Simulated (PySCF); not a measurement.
Gas-phase reaction: 2 SiH₃Cl + C₃H₆ (cyclic) ⇌ CH₃SiHCl₂ + 4 H + H₃SiCCH

Method: PySCF energies (xtb for GFN2) plus ideal-gas RRHO corrections (1 bar). † marks an energy on the PBE0/def2-TZVP geometry and frequencies; other levels use their own. MP2 and CCSD(T) freeze the core. 6-31G* has spherical d functions here. Open shells (unrestricted): H (multiplicity 2); the rest are closed-shell singlets. GFN2 has no spin-polarisation term. B3LYP is the form with VWN-RPA correlation. MP2 isn't extrapolated to the basis-set limit; its ΔH°(298 K) is 873.7 kJ in def2-SVP and 886.0 kJ in def2-TZVPP. CCSD(T) isn't extrapolated to the basis-set limit; its ΔH°(298 K) is 924.0 kJ in def2-SVP and 933.7 kJ in def2-TZVPP. The harmonic model lacks anharmonicity and excited electronic states, which grow with temperature; levels with a mode under 35 cm⁻¹ are left out. Internal rotation in CH₃SiHCl₂ is treated as a harmonic vibration of one conformer, which makes the entropy rough.

| level | ΔE electronic, kJ | ΔH°(298 K), kJ | ΔS°(298 K), J/K | ΔG°(2500 K), kJ |
|---|---|---|---|---|
| B3LYP/def2-TZVP† | 1037 | 952 | 318 | -7 |
| CCSD(T)/def2-TZVPP† | 1019 | 934 | 318 | -26 |
| GFN2-xTB | 1377 | 1295 | 327 | 315 |
| HF/6-31G* | 850 | 757 | 315 | -203 |
| M06-2X/def2-TZVP† | 1028 | 943 | 318 | -17 |
| MP2/def2-SVP† | 959 | 874 | 318 | -86 |
| MP2/def2-TZVPP† | 971 | 886 | 318 | -74 |
| PBE/def2-SVP | 1018 | 937 | 319 | -18 |
| PBE/def2-TZVP† | 1008 | 923 | 318 | -37 |
| LDA/def2-TZVP† | 1121 | 1036 | 318 | 77 |
| ωB97X-V/def2-TZVP† | 1044 | 959 | 318 | -1 |
ΔH° is lowest at HF/6-31G* and highest at GFN2-xTB. No reference value is set beside these.
